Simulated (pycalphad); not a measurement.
Computed with pycalphad from the COST 507 light-alloy database (1999), at 1 atm. The database dates from 1999; later assessments differ in places, in temperatures and in the compounds included.

Question: How does the equilibrium phase assembly of Al-0.36Sn-4.86Zn (at.%) change on cooling from 1100 K to 380 K?

Answer: 
```csv
T (K),phases above,phases below
912.8,liquid,fcc + liquid
474.2,fcc + liquid,bct (Sn) + fcc + liquid
474.0,bct (Sn) + fcc + liquid,bct (Sn) + fcc
455.7,bct (Sn) + fcc,bct (Sn) + fcc + hcp (Zn)
```
Changes were sought between steps of 40 K, so a narrower field can be missed.
